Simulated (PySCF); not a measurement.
Level of theory: PBE-D3(BJ)/def2-TZVPD // CAM-B3LYP-D3(BJ)/def2-TZVPD in PySCF. Isolated molecules, 0 K electronic values unless said otherwise. One relaxed conformer stands for a flexible species; it need not be the lowest. 

Reference species (SMILES): `CC(C)[SiH2][O-]` (C–C–Si–O torsion 62°) (charge -1, multiplicity 1).

```yaml
HOMO: -0.10 eV
```

Changed species: `[C-]#[N+][SiH2][O-]` (X = isocyano, proton removed; the reference has X = isopropyl, proton removed).

**Question.** Predict the effect on the HOMO.

**Answer.** the HOMO falls by 0.72 eV, to -0.82 eV.
